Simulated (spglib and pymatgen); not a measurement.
SnO in Cmce

Space group Cmce (No. 64); a = 5.4738 Å, b = 5.4756 Å, c = 10.2220 Å, α = 90.00°, β = 90.00°, γ = 90.00°

```csv
atom,site,symmetry,x,y,z
Sn,8f,m..,0.0000,0.2366,0.3639
O,8e,.2.,0.2500,0.4881,0.2500
```

Q: Do the factor-group analysis of the Γ-point phonons.

A: Point group mmm, 8 atoms in the primitive cell, 24 modes. Γ = 3Ag + 3B1g + 2B2g + 4B3g + 2Au + 4B1u + 3B2u + 3B3u. Acoustic: B1u + B2u + B3u. IR active: 3B1u + 2B2u + 2B3u. Raman active: 3Ag + 3B1g + 2B2g + 4B3g. Silent: 2Au. (Labels as in phonopy's character tables, standard setting.)

Coordinates from mp-545820 of the Materials Project (computed, not measured). (spglib and pymatgen; tolerance 0.01 Å.)
